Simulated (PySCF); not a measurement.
C4H7FO. Atoms are numbered in the order given.

```xyz
13

O      1.8790     0.7935    -0.4735
C      1.0248    -0.3130    -0.6667
C     -0.3139    -0.1043    -0.0109
F     -0.9348     1.0031    -0.5735
C     -1.2101    -1.2163     0.4204
C     -0.5541    -0.3074     1.4467
H      1.3841     1.5731    -0.7721
H      0.8604    -0.5244    -1.7430
H      1.5189    -1.1909    -0.2249
H     -2.2783    -1.0736     0.2396
H     -0.8562    -2.2459     0.3147
H      0.2665    -0.6944     2.0566
H     -1.1948     0.4262     1.9417
```

Geometry optimised at TPSSh-D3(BJ)/def2-SVP. Other conformers were not sampled.

The numbers are results of PBE/def2-TZVP (PySCF), not measurements.

ESP charges are fitted to the potential on shells at 1.4 to 2.0 van der Waals radii. Atomic charges (e):

| atom | meta-Löwdin | IAO | Mulliken | ESP fit |
|---|---|---|---|---|
| O1 | -0.52 | -0.54 | -0.40 | -0.55 |
| C2 | -0.02 | -0.07 | -0.04 | -0.05 |
| C3 | 0.28 | 0.27 | 0.21 | 0.20 |
| F4 | -0.31 | -0.31 | -0.21 | -0.19 |
| C5 | -0.26 | -0.32 | -0.26 | -0.37 |
| C6 | -0.26 | -0.32 | -0.24 | -0.36 |
| H7 | 0.34 | 0.36 | 0.30 | 0.40 |
| H8 | 0.10 | 0.13 | 0.09 | 0.07 |
| H9 | 0.13 | 0.15 | 0.09 | 0.16 |
| H10 | 0.14 | 0.17 | 0.12 | 0.19 |
| H11 | 0.13 | 0.16 | 0.11 | 0.14 |
| H12 | 0.13 | 0.16 | 0.11 | 0.18 |
| H13 | 0.14 | 0.17 | 0.12 | 0.18 |

**Question.** Give the Mayer and Wiberg (Löwdin basis) orders of the bonds. (The exact figures need the calculation; the answer reports its results.)

**Answer.** 
```tsv
bond	Mayer	Wiberg
O1–C2	1.07	1.62
C2–C3	1.03	1.19
C3–F4	1.05	1.58
C3–C5	0.93	1.22
C3–C6	0.93	1.22
C5–C6	1.00	1.26
O1–H7	0.89	1.01
C2–H8	0.94	0.86
C2–H9	0.92	0.86
C5–H10	0.93	0.86
C5–H11	0.94	0.87
C6–H12	0.94	0.86
C6–H13	0.95	0.86
```
